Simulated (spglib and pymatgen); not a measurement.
This cell was written in a non-standard basis with a shifted origin.

```xyz
10
Lattice="0.4197 -2.0989 8.8022 -0.4197 -2.0989 -8.8022 5.3139 -2.0989 0.0000" Properties=species:S:1:pos:R:3 pbc="T T T"
Rh     4.3021    -4.5803    -3.3154
Rh     3.5752    -2.4813    -1.1868
Si     0.5059    -2.4813     5.9793
Si     2.4772    -4.5803    -1.6793
Si     3.4819    -2.4813     3.2309
Si     4.8150    -2.4813     1.0692
Y      2.1168    -2.4813    -3.8136
Y      0.4466    -2.4813    -0.6886
Y      0.3003    -2.4813     3.0706
Y      2.6828    -4.5803     1.2295
```

### Question
Find the space group, the conventional cell and the occupied Wyckoff positions.

### Answer
Monoclinic, point group 2/m, Pearson symbol mS20; the primitive cell holds 10 atoms. Sites, in one of the equivalent choices of origin:

Space group C2/m (No. 12); a = 10.628 Å, b = 4.198 Å, c = 10.071 Å, α = γ = 90.00°, β = 119.07°

| atom | site | symmetry | x | y | z |
|---|---|---|---|---|---|
| Y | 4i | m | 0.0032 | 0.0000 | 0.6775 |
| Y | 4i | m | 0.1861 | 0.0000 | 0.1046 |
| Si | 4i | m | 0.3576 | 0.0000 | 0.4350 |
| Si | 4i | m | 0.4938 | 0.0000 | 0.1228 |
| Rh | 4i | m | 0.2715 | 0.0000 | 0.6209 |

Structure: Materials Project mp-31011, relaxed with DFT. (spglib and pymatgen; tolerance 0.01 Å.)
